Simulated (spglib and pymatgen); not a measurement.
A powder of Co₅NiS₈ is cubic.

Simulated powder pattern, Co Kα, λ = 1.79026 Å (kinematic, ideal powder, no thermal factors, no anomalous dispersion; the 18 strongest lines at most, above 1 %, up to 2θ = 90°):

```tsv
2θ (°)	I/Imax (%)
19.05	16
31.36	32
36.96	100
44.95	47
55.83	11
59.54	46
65.45	80
68.85	2.4
74.37	3.8
77.60	11
82.92	9.1
86.07	2.9
```

Task: What lattice and cell parameters give these lines?

Result: With 1/d² = (h² + k² + l²)/a², the values of sin²θ stand in the ratios 3 : 8 : 11 : 16 : 24 : 27 : 32 : 35 : 40 : 43 : 48 : 51. Centring F, a = 9.3671 Å, b = 9.3671 Å, c = 9.3671 Å, α = 90.00°, β = 90.00°, γ = 90.00°. Lines: 19.05° (111), 31.36° (220), 36.96° (311), 44.95° (400), 55.83° (422), 59.54° (511)+(333), 65.45° (440), 68.85° (531), 74.37° (620), 77.60° (533), 82.92° (444), 86.07° (551)+(711). The structure behind the pattern has space group F-43m (No. 216); the lines alone need not fix it.

Structure: Materials Project mp-1226019, relaxed with DFT. (spglib and pymatgen; tolerance 0.01 Å.)
